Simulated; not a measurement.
# 1T-NiSeTe bilayer (AA) in a perpendicular field, part 2 of 4

Wanted: the out-of-plane response of the 1T-NiSeTe bilayer (AA). A positive field points along +c.

Plane-wave DFT, r2SCAN-D4, built-in PAW (the session's first sound run).

So far. Step 2 (Relaxing the slab): The lattice constant a goes from 3.665 to 3.665 Å.

### Step 3. Single point, field 0

A sawtooth potential applies the field, turning back in the middle of the vacuum. With the dipole correction the typed value is the field outside the slab. The induced dipole is small, so the SCF threshold is tight.

The cell differs from the one that the last finished run ended in (c 46.802 → 25.710 Å).

Contents of input.yaml:

```yaml
crystal:
  lattice:
    - [3.6648676245, 0.0, 0.0]
    - [-1.8324338122, 3.1738684643, 0.0]
    - [0.0, 0.0, 25.7100621031]
  atoms:
    - { symbol: Te, position: [0.6666666667, 0.3333333333, 0.3500574975] }
    - { symbol: Ni, position: [0.0, 0.0, 0.4051591591] }
    - { symbol: Se, position: [0.3333333333, 0.6666666667, 0.4508103938] }
    - { symbol: Te, position: [0.6666666667, 0.3333333333, 0.5517425955] }
    - { symbol: Ni, position: [0.0, 0.0, 0.6040194342] }
    - { symbol: Se, position: [0.3333333333, 0.6666666667, 0.6499425025] }
kpoints:
  mp_grid: { grid: [18, 18, 1] }
  band_path:
    path: [[0, 0, 0], [0.5, 0, 0], [0.33333333, 0.33333333, 0], [0, 0, 0]]
    npoints: 16
hamiltonian:
  xc: r2scan
  dispersion: d4
scf:
  occupations: { method: fermi_dirac, width: 0.05 }
  convergence: { dr2_threshold: 1.0e-10 }
efield:
  axis: 3
  dipole_correction: true
  ramp_position: 0.97
  ramp_width: 0.06
  amplitude: 0
output:
  dos: { projected: true, e_range: [-6, 5] }
  bader: true
  write_potential: true
  write_density: true
  volumetric_format: npy
  elf: true
```

Started as:

```
> dft run input.yaml --threads 4 --pin off --max-ram 12288MiB --backend cpu --events-out ev --progress --plain --runs-dir out
```

Numbers of over 12 decimals in the logs are rounded to 6 here.

Output:

```text
[...]
Crystal: 6 atoms, lattice volume = 299.055 Å³
Basis set: ecut = 500 eV, 7605 PW (Γ), exchange–correlation on 108×108×768 points (64 copies of the dense FFT grid, shifted against one another)
Bands: 60, of which v1, the nominal top of the filled ones, is band 50 counted from 1 (49 counted from 0)
Symmetry: 6 space group operations
[...]
k-points: 37 of 324 (time reversal used)
[...]
SCF iter   1: F=—  HF=-36638.487918 eV  |F-HF|=—  |Δ(HF+E_count)|=         —  Δρ=5.18e-3  dr2=7.92e-2  dr2_τ=8.49e-2  ethr=1.77e-3  p=-0.049 e·Å  D=-2.94e-2 V/Å  ΔV_dip=0.76 eV  dr2_dipole=4.63e-3  V_vac-E_F(+/−)=5.43/4.68 eV  ⟨swp⟩=10.4  Hψ=10330  notcnv=0  defer=22
efield: sawtooth ramp at fractional position 0.9700 (set: `efield.ramp_position`, or a place that a band, a saddle search or an elastic batch's reference lends), width 0.0600; the density the first Hamiltonian is built on has a dipole p = -0.049 e·Å; the dipole correction subtracts the counter field D = -2.94e-2 V/Å, which shifts the + side's vacuum level by +0.76 eV against the − side's; the planar-averaged density in the ramp window peaks in size at 1.1e-5 e/Å³
[...]
SCF iter   2: F=—  HF=-36638.669519 eV  |F-HF|=—  |Δ(HF+E_count)|=   1.82e-1  Δρ=2.61e-3  dr2=3.17e-2  dr2_τ=6.45e-4  ethr=7.92e-5  p=-0.053 e·Å  D=-3.21e-2 V/Å  ΔV_dip=0.82 eV  dr2_dipole=2.50e-3  V_vac-E_F(+/−)=5.40/4.57 eV  ⟨swp⟩=3.3  Hψ=5004  notcnv=0  defer=74
[...]
SCF iter  16: F=-36638.663899 eV  HF=-36638.663899 eV  |F-HF|=3.64e-11  |Δ(HF+E_count)|=  1.38e-10  Δρ=6.00e-8  dr2=2.77e-11  dr2_τ=1.83e-13  ethr=1.00e-12  p=-0.052 e·Å  D=-3.12e-2 V/Å  ΔV_dip=0.80 eV  dr2_dipole=5.76e-12  V_vac-E_F(+/−)=5.34/4.54 eV  ⟨swp⟩=5.3  Hψ=5729  notcnv=0
SCF 1 converged in 16 iterations: F = -36638.663899 eV  dr2 = 2.77e-11
[...]
NSCF: frozen V_eff on 49 k-points
efield: sawtooth ramp at fractional position 0.9700 (kept from the solve that this one continues, or follows in the run), width 0.0600; the density the first Hamiltonian is built on has a dipole p = -0.052 e·Å; the dipole correction subtracts the counter field D = -3.12e-2 V/Å, which shifts the + side's vacuum level by +0.80 eV against the − side's; the planar-averaged density in the ramp window peaks in size at 1.0e-6 e/Å³
[...]
SCF converged after 16 iterations
[...]
Free energy (F): -36638.663899 eV
[...]
Internal energy: -36638.642790 eV  (E = F + TS)
E sigma→0 (E₀):  -36638.653345 eV
Entropy (-TS):   -0.021109 eV (-3.518 meV/atom)
Fermi energy:    1.967854 eV
Dipole field:    D = -0.031187 V/Å  (p = -0.051543 e·Å, saw-weighted, corrected)
Work function:   Φ+ = 5.3411 eV   Φ− = 4.5393 eV
Levels:          The Fermi level and band energies are counted from a zero that moves with the ramp; work functions are not
[...]
--- Band table (eV; the first three rows and the last of 37) ---
  k-point 0: bands = [... 46 lower, 1.7551, 2.0585, 2.0585, 2.7882, 3.5484, 3.5484, 3.8256, 3.8256, ... 6 higher]
  k-point 1: bands = [... 46 lower, 1.6818, 1.8472, 1.9955, 2.8600, 3.3359, 3.5190, 3.6355, 3.8198, ... 6 higher]
  k-point 2: bands = [... 46 lower, 1.4358, 1.4820, 1.8135, 2.5941, 3.1054, 3.2546, 3.4408, 3.8078, ... 6 higher]
  k-point 36: bands = [... 46 lower, -0.1151, 0.0135, 0.0898, 0.2590, 1.6499, 2.3951, 2.8796, 3.5556, ... 6 higher]
--- Bader charges: 6 sites ---
  site symbol  charge [e]  shift [e]
     0     Te     -0.0017     0.0036
     1     Ni      0.2968     0.0053
     2     Se     -0.3946     0.0017
     3     Te      0.1758     0.0037
     4     Ni      0.2603     0.0056
     5     Se     -0.3366     0.0019
  estimated error of the sums over rays = 5.8e-4 e
```

It took 64 s on 4 threads of Intel Xeon Platinum 8488C (Sapphire Rapids), shared host; peak memory 1.8 GiB; 4.2 min of CPU time.

Numbers from this step:

* energy at zero smearing: -36638.6533 eV
* work function, upper face: 5.341 eV
* work function, lower face: 4.539 eV
* dipole along the normal: -0.05154 e·Å
* step between the vacuum levels: 0.8018 eV

Running mean over a fixed 2.5 Å (it still follows the layers) of the planar mean; the ramp of the sawtooth is left out. The electron's electrostatic potential energy less the Fermi level by z:

| z (Å) | electron's electrostatic potential energy less the Fermi level (eV) |
| --- | --- |
| 3.5 | 4.54 |
| 4.0 | 4.54 |
| 4.5 | 4.54 |
| 5.0 | 4.53 |
| 5.5 | 4.52 |
| 6.0 | 4.47 |
| 6.5 | 4.24 |
| 7.0 | 3.38 |
| 7.5 | 2.00 |
| 8.0 | 1.03 |
| 8.5 | -0.712 |
| 9.0 | -2.96 |
| 9.5 | -4.89 |
| 10.0 | -5.74 |
| 10.5 | -6.40 |
| 11.0 | -6.06 |
| 11.5 | -4.33 |
| 12.0 | -2.28 |
| 12.5 | -1.37 |
| 13.0 | -0.775 |
| 13.5 | -0.883 |
| 14.0 | -2.62 |
| 14.5 | -4.75 |
| 15.0 | -5.77 |
| 15.5 | -6.33 |
| 16.0 | -6.28 |
| 16.5 | -4.54 |
| 17.0 | -1.84 |
| 17.5 | 0.714 |
| 18.0 | 2.59 |
| 18.5 | 4.14 |
| 19.0 | 5.06 |
| 19.5 | 5.28 |
| 20.0 | 5.33 |
| 20.5 | 5.34 |
| 21.0 | 5.34 |
| 21.5 | 5.34 |
| 22.0 | 5.34 |
| 22.5 | 5.34 |

The density of states has structure finer than the step of the table below, so its rows give means over 0.25 eV, whole bins alone (the curve runs from -6 to 1.99 eV). Peaks (eV: height): -4.070: 16.0, -3.680: 14.2, -3.270: 12.6, -2.970: 14.4, -2.830: 12.7, -2.360: 37.4, -2.060: 17.8.

Table of density of states by energy, zero at the Fermi level; means over each step:

energy (eV), density of states (states/eV a cell) and a bar from the least value:
```
    -5.75        3.5 ###
    -5.50        4.5 ######
    -5.25        2.4 #
    -5.00        2.9 ##
    -4.75        4.7 ######
    -4.50        5.1 #######
    -4.25        3.8 ####
    -4.00       11.6 #######################
    -3.75        7.9 ##############
    -3.50        6.7 ###########
    -3.25        5.2 #######
    -3.00        9.0 #################
    -2.75        9.0 #################
    -2.50        9.3 ##################
    -2.25       14.3 ##############################
    -2.00        9.3 ##################
    -1.75        6.6 ###########
    -1.50        5.0 #######
    -1.25        4.7 ######
    -1.00        3.4 ###
    -0.75        2.6 #
    -0.50        2.2 
    -0.25        2.3 
     0.00        2.3 
     0.25        3.5 ###
     0.50        4.1 #####
     0.75        2.5 #
     1.00        5.3 ########
     1.25        5.4 ########
     1.50        6.4 ###########
     1.75        3.2 ###
```

Projected DOS per atom over height of the atomic layer and energy from the Fermi level. Layers: Te Ni Se Te Ni Se from below.

Values in states/eV, 22 rows by 6 columns, each cell a mean:
```
0.4 0.2 0.3 0.6 0.3 0.3
0.9 0.5 0.8 1.5 0.8 0.9
1.0 0.7 0.9 1.4 0.9 1.0
0.7 0.5 0.6 0.5 0.3 0.4
0.9 0.8 0.6 0.4 0.5 0.6
0.6 0.5 0.4 0.3 0.3 0.6
0.4 0.2 0.4 0.3 0.2 0.5
0.4 0.2 0.5 0.4 0.3 0.7
0.6 0.5 0.7 0.6 0.6 0.8
0.7 1.0 0.7 0.6 1.2 0.8
0.7 1.8 0.5 0.5 2.2 0.8
1.0 5.8 0.5 0.6 4.7 0.5
0.5 3.8 0.4 0.4 3.6 0.4
0.8 3.0 0.7 0.8 3.2 0.7
0.5 1.4 0.6 0.5 1.9 0.8
0.9 1.8 0.8 0.5 1.9 1.0
0.8 2.6 1.6 0.9 2.3 1.3
0.6 0.5 0.5 0.5 0.7 0.7
1.1 0.7 0.8 0.9 0.7 1.2
0.6 0.4 0.6 0.4 0.2 0.4
0.7 0.3 1.1 0.9 0.4 0.6
0.5 0.4 0.9 0.9 0.3 0.4
```
Columns: height of the atomic layer (Å) from 9 to 16.7 (not evenly spaced); rows upwards: energy from the Fermi level (eV) from -5.96 to 1.96.

Electronic bands along the path, in eV, zero at the Fermi level:

```csv
point,band 47,band 48,band 49,band 50,band 51,band 52,band 53,band 54
Γ,-0.21,0.09,0.09,0.82,1.58,1.58,1.86,1.86
halfway,-1.26,-1.15,-0.95,-0.24,0.03,1.23,1.29,1.80
M,-2.29,-2.27,-2.00,-1.27,0.55,1.04,1.22,1.75
halfway,-2.21,-2.07,-1.70,-1.48,0.25,0.51,1.00,1.53
K,-2.08,-1.95,-1.88,-1.71,-0.32,0.43,0.91,1.59
halfway,-1.58,-1.50,-0.94,-0.40,0.51,0.57,0.92,1.63
Γ,-0.21,0.09,0.09,0.82,1.58,1.58,1.86,1.86
```

ELF in the ca plane at fractional y = 0.000, with atoms of Ni within 0.2 Å of it. It is the smooth field of the valence electrons, not physical close to the nuclei.

Ten even steps from '0' (0.00) to '9' (0.71), each cell a mean:
```
00000000000000000001223575322100012224763221
00000000000000000124542333233200135432332332
00000000000000013567775322477521367763224676
00000000000000136898777434799732587775347999
00000000000000258998766435899843687665357999
00000000000000147998777435899842687775357999
00000000000000024788887423688621478874336888
00000000000000001345664222355310246642223454
00000000000000000012332454222100023323542221
00000000000000000001223697421000012235974211
```
Columns run along c (16.0 Å, from fractional 0.07 to 0.69 of the cell), rows up along a (3.7 Å). Atoms in or near the plane, at fractional coordinates: Ni at (0.41, 0.00), Ni at (0.60, 0.00).

Electrostatic potential energy in the ca plane at fractional y = 0.000, with atoms of Ni within 0.2 Å of it. With pseudopotentials it is smooth inside the atoms' cores, unlike the true potential.

Ten even steps from '0' (-48 eV) to '9' (7 eV), each cell a mean:
```
99999999999999999961003899999999710027999999
99999999999999999985237899999999852368999999
99999999999999998888888999999988888889999999
99999999999999987789998889999877889998899999
99999999999999876789998888999876789988889999
99999999999999987789998888999877889988889999
99999999999999988888888899999888888888999999
99999999999999999987568999999999875679999999
99999999999999999972005899999999720048999999
99999999999999999950002799999999600017999999
```
Columns run along c (16.0 Å, from fractional 0.12 to 0.74 of the cell; values clipped at the 3rd and 97th percentile), rows up along a (3.7 Å). Atoms in or near the plane, at fractional coordinates: Ni at (0.41, 0.00), Ni at (0.60, 0.00).

Valence density in the ca plane at fractional y = 0.000, with atoms of Ni within 0.2 Å of it. It is the smooth field of the valence electrons, not physical close to the nuclei.

Values in e/Å³, 6 rows by 16 columns, each cell a mean:
```
 0  0  0  0  0  0  0  0  8  6  0  0  0  5  8  0
 0  0  0  0  0  0  0  0  0  0  0  0  0  0  0  0
 0  0  0  0  0  0  0  0  0  0  0  0  0  0  0  0
 0  0  0  0  0  0  0  0  0  0  0  0  0  0  0  0
 0  0  0  0  0  0  0  0  1  1  0  0  0  1  1  0
 0  0  0  0  0  0  0  0 14 10  0  0  0  9 15  0
```
Columns run along c (16.0 Å, from fractional 0.07 to 0.69 of the cell), rows up along a (3.7 Å). Atoms in or near the plane, at fractional coordinates: Ni at (0.41, 0.00), Ni at (0.60, 0.00).

The work function of the upper face is 5.34 eV.

### Step 4. Single point, field 0.1 V/Å

Changes to input.yaml since step 3:

```diff
@@ -26,8 +26,6 @@
   dipole_correction: true
-  ramp_position: 0.97
-  ramp_width: 0.06
-  amplitude: 0
+  ramp_position: 0.9572
+  ramp_width: 0.0786
+  amplitude: 0.1
 output:
-  dos: { projected: true, e_range: [-6, 5] }
-  bader: true
   write_potential: true
@@ -35,2 +33 @@
   volumetric_format: npy
-  elf: true
```

Output:

```text
[...]
Crystal: 6 atoms, lattice volume = 299.055 Å³
Basis set: ecut = 500 eV, 7605 PW (Γ), exchange–correlation on 108×108×768 points (64 copies of the dense FFT grid, shifted against one another)
Bands: 60, of which v1, the nominal top of the filled ones, is band 50 counted from 1 (49 counted from 0)
Symmetry: 6 space group operations
[...]
k-point 0: bands = [... 46 lower, 1.7540, 2.0606, 2.0606, 2.7882, 3.5471, 3.5471, 3.8247, 3.8247, ... 6 higher]
  k-point 1: bands = [... 46 lower, 1.6809, 1.8496, 1.9975, 2.8601, 3.3344, 3.5177, 3.6349, 3.8191, ... 6 higher]
  k-point 2: bands = [... 46 lower, 1.4414, 1.4813, 1.8150, 2.5938, 3.1050, 3.2542, 3.4393, 3.8075, ... 6 higher]
  k-point 36: bands = [... 46 lower, -0.1157, 0.0131, 0.0884, 0.2621, 1.6472, 2.3951, 2.8816, 3.5547, ... 6 higher]
[key lines of the parts left out:]
SCF converged after 16 iterations
Free energy (F): -36638.662047 eV
Fermi energy:    1.967442 eV
Dipole field:    D = 0.008769 V/Å  (p = 0.014492 e·Å, saw-weighted, corrected)
```

Elapsed: 55 s, on 4 threads; peak memory 1.8 GiB; 3.5 min of CPU time.

The dipole is 0.0145 e·Å, 0.0660 e·Å from its value without field.

### Step 5. Single point, field -0.1 V/Å

Changes to input.yaml since step 4:

```diff
@@ -28,3 +28,3 @@
   ramp_width: 0.0786
-  amplitude: 0.1
+  amplitude: -0.1
 output:
```

Output:

```text
[...]
Crystal: 6 atoms, lattice volume = 299.055 Å³
Basis set: ecut = 500 eV, 7605 PW (Γ), exchange–correlation on 108×108×768 points (64 copies of the dense FFT grid, shifted against one another)
Bands: 60, of which v1, the nominal top of the filled ones, is band 50 counted from 1 (49 counted from 0)
Symmetry: 6 space group operations
[...]
k-point 0: bands = [... 46 lower, 1.7607, 2.0610, 2.0610, 2.7927, 3.5542, 3.5542, 3.8312, 3.8312, ... 6 higher]
  k-point 1: bands = [... 46 lower, 1.6874, 1.8494, 1.9983, 2.8643, 3.3419, 3.5250, 3.6408, 3.8252, ... 6 higher]
  k-point 2: bands = [... 46 lower, 1.4349, 1.4873, 1.8166, 2.5990, 3.1103, 3.2597, 3.4469, 3.8128, ... 6 higher]
  k-point 36: bands = [... 46 lower, -0.1098, 0.0185, 0.0960, 0.2605, 1.6571, 2.3998, 2.8822, 3.5611, ... 6 higher]
[key lines of the parts left out:]
SCF converged after 17 iterations
Free energy (F): -36638.672353 eV
Fermi energy:    1.972889 eV
Dipole field:    D = -0.071120 V/Å  (p = -0.117538 e·Å, saw-weighted, corrected)
```

Run time: 53 s. Hardware: 4 threads; peak memory 1.8 GiB.

The dipole is -0.118 e·Å, -0.0660 e·Å from its value without field.

### Step 6. Single point, field 0.2 V/Å

Changes to input.yaml since step 5:

```diff
@@ -28,3 +28,3 @@
   ramp_width: 0.0786
-  amplitude: -0.1
+  amplitude: 0.2
 output:
```

Output:

```text
[...]
Crystal: 6 atoms, lattice volume = 299.055 Å³
Basis set: ecut = 500 eV, 7605 PW (Γ), exchange–correlation on 108×108×768 points (64 copies of the dense FFT grid, shifted against one another)
Bands: 60, of which v1, the nominal top of the filled ones, is band 50 counted from 1 (49 counted from 0)
Symmetry: 6 space group operations
[...]
k-point 0: bands = [... 46 lower, 1.7492, 2.0589, 2.0589, 2.7841, 3.5420, 3.5420, 3.8201, 3.8201, ... 6 higher]
  k-point 1: bands = [... 46 lower, 1.6762, 1.8483, 1.9956, 2.8562, 3.3291, 3.5124, 3.6306, 3.8146, ... 6 higher]
  k-point 2: bands = [... 46 lower, 1.4431, 1.4767, 1.8128, 2.5897, 3.1009, 3.2499, 3.4339, 3.8035, ... 6 higher]
  k-point 36: bands = [... 46 lower, -0.1203, 0.0090, 0.0832, 0.2615, 1.6408, 2.3912, 2.8799, 3.5501, ... 6 higher]
[key lines of the parts left out:]
SCF converged after 17 iterations
Free energy (F): -36638.666800 eV
Fermi energy:    1.963215 eV
Dipole field:    D = 0.048754 V/Å  (p = 0.080574 e·Å, saw-weighted, corrected)
```

Run time: 53 s. Hardware: 4 threads; peak memory 1.8 GiB; 3.4 min of CPU time.

The dipole is 0.0806 e·Å, 0.132 e·Å from its value without field.

### Step 7. Single point, field -0.2 V/Å

Changes to input.yaml since step 6:

```diff
@@ -28,3 +28,3 @@
   ramp_width: 0.0786
-  amplitude: 0.2
+  amplitude: -0.2
 output:
```

Output:

```text
[...]
Crystal: 6 atoms, lattice volume = 299.055 Å³
Basis set: ecut = 500 eV, 7605 PW (Γ), exchange–correlation on 108×108×768 points (64 copies of the dense FFT grid, shifted against one another)
Bands: 60, of which v1, the nominal top of the filled ones, is band 50 counted from 1 (49 counted from 0)
Symmetry: 6 space group operations
[...]
k-point 0: bands = [... 46 lower, 1.7626, 2.0597, 2.0597, 2.7932, 3.5562, 3.5562, 3.8331, 3.8331, ... 6 higher]
  k-point 1: bands = [... 46 lower, 1.6891, 1.8478, 1.9972, 2.8647, 3.3441, 3.5271, 3.6423, 3.8268, ... 6 higher]
  k-point 2: bands = [... 46 lower, 1.4303, 1.4888, 1.8160, 2.6000, 3.1114, 3.2609, 3.4492, 3.8141, ... 6 higher]
  k-point 36: bands = [... 46 lower, -0.1084, 0.0197, 0.0986, 0.2583, 1.6606, 2.4006, 2.8810, 3.5629, ... 6 higher]
[key lines of the parts left out:]
SCF converged after 17 iterations
Free energy (F): -36638.687406 eV
Fermi energy:    1.974138 eV
Dipole field:    D = -0.111043 V/Å  (p = -0.183519 e·Å, saw-weighted, corrected)
```

The job ended after 53 s (4 threads; peak memory 1.8 GiB; 3.4 min of CPU time).

The dipole is -0.184 e·Å, -0.132 e·Å from its value without field.

### Step 8. Atoms held, field 0.35 V/Å

Changes to input.yaml since step 7:

```diff
@@ -26,6 +26,8 @@
   dipole_correction: true
-  ramp_position: 0.9572
-  ramp_width: 0.0786
-  amplitude: -0.2
+  ramp_position: 0.9344
+  ramp_width: 0.1241
+  amplitude: 0.35
 output:
+  dos: { projected: true, e_range: [-6, 5] }
+  bader: true
   write_potential: true
@@ -33 +35,2 @@
   volumetric_format: npy
+  elf: true
```

Output:

```text
[...]
Crystal: 6 atoms, lattice volume = 299.055 Å³
Basis set: ecut = 500 eV, 7605 PW (Γ), exchange–correlation on 108×108×768 points (64 copies of the dense FFT grid, shifted against one another)
Bands: 60, of which v1, the nominal top of the filled ones, is band 50 counted from 1 (49 counted from 0)
Symmetry: 6 space group operations
[...]
k-point 36: bands = [... 46 lower, -0.1287, 0.0010, 0.0739, 0.2590, 1.6295, 2.3836, 2.8757, 3.5417, ... 6 higher]
--- Bader charges: 6 sites ---
  site symbol  charge [e]  shift [e]
     0     Te     -0.0265     0.0036
     1     Ni      0.2989     0.0053
     2     Se     -0.3943     0.0017
     3     Te      0.1752     0.0037
     4     Ni      0.2591     0.0056
     5     Se     -0.3123     0.0019
  estimated error of the sums over rays = 5.7e-4 e
[key lines of the parts left out:]
SCF converged after 19 iterations
Free energy (F): -36638.686329 eV
Fermi energy:    1.955224 eV
Dipole field:    D = 0.108818 V/Å  (p = 0.179841 e·Å, saw-weighted, corrected)
```

The job ended after 68 s (4 threads; peak memory 1.8 GiB).

The dipole is 0.180 e·Å, 0.231 e·Å from its value without field.

(Continued in part 3 of 4.)

[Logs are printed without paths, hosts, clocks, repeated set-up lines and the standing remarks that a program may print on its own settings, such as how far it seeks lower states.]

[Hosts, paths, dates, database ids (printed as entryN), source tags and the programs' standing remarks are cut or masked in the printed files.]

[Maps of the electrostatic potential energy from the program leave out the sawtooth potential of an applied field or a dipole correction, so their vacuum need not be flat; planar profiles and work functions include it.]

[The density of states shown here was stored with 400 of the rows of the run's finer table, so its peaks can read low, often by over a quarter, or be missed, and its means over a window can be off by a tenth or more.]
